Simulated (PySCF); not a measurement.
C₄H₈Si, SMILES C=C[SiH2]C=C.

Coordinates come from a ωB97X-D3(BJ)/def2-SVP optimisation. One conformer was computed; it need not be the lowest.

Method: B3LYP/def2-TZVP run with PySCF.

Symmetry labels are those of the subgroup C2 that the program uses (full group C2).

### Question
List the valence orbital energies around the gap with their symmetry. (The exact figures need the calculation; the answer reports its results.)

### Answer

```tsv
orbital	symmetry	energy (eV)
HOMO−7	A	-12.12
HOMO−6	B	-11.18
HOMO−5	A	-10.95
HOMO−4	B	-9.30
HOMO−3	A	-9.01
HOMO−2	B	-8.60
HOMO−1	A	-7.75
HOMO	B	-7.56
LUMO	A	-0.91
LUMO+1	B	-0.38
LUMO+2	B	1.08
LUMO+3	A	1.23
```
